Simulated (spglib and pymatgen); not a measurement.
HoIn2Pd in I4mm

```cif
data_Ho20In40Pd20
_chemical_formula_sum 'Ho20 In40 Pd20'
_space_group_name_H-M_alt 'I4mm'
_space_group_IT_number 107
_space_group_name_Hall 'I 4 -2'
_cell_length_a 13.73414
_cell_length_b 13.73414
_cell_length_c 9.13614
_cell_angle_alpha 90.000
_cell_angle_beta 90.000
_cell_angle_gamma 90.000
loop_
_atom_site_label
_atom_site_type_symbol
_atom_site_symmetry_multiplicity
_atom_site_Wyckoff_symbol
_atom_site_fract_x
_atom_site_fract_y
_atom_site_fract_z
_atom_site_occupancy
Ho1 Ho 8 d 0.22070 0.50000 0.10990 1
Ho2 Ho 8 c 0.20185 0.20185 0.12350 1
Ho3 Ho 2 a 0.00000 0.00000 0.53800 1
Ho4 Ho 2 a 0.00000 0.00000 0.00890 1
In1 In 16 e 0.14980 0.35770 0.37330 1
In2 In 8 d 0.00000 0.38290 0.13490 1
In3 In 8 c 0.36920 0.36920 0.27570 1
In4 In 8 d 0.00000 0.16240 0.28130 1
Pd1 Pd 4 b 0.00000 0.50000 0.38460 1
Pd2 Pd 8 c 0.16090 0.16090 0.46740 1
Pd3 Pd 8 d 0.00000 0.21420 0.97400 1
```

Q: Do the factor-group analysis of the Γ-point phonons.

A: Point group 4mm, 40 atoms in the primitive cell, 120 modes. Γ = 20A1 + 10A2 + 15B1 + 13B2 + 31E. Acoustic: A1 + E. IR active: 19A1 + 30E. Raman active: 19A1 + 15B1 + 13B2 + 30E. Silent: 10A2. (Labels as in phonopy's character tables, standard setting.)

Coordinates from mp-1212252 of the Materials Project (computed, not measured). Worked out with spglib and pymatgen to 0.01 Å.
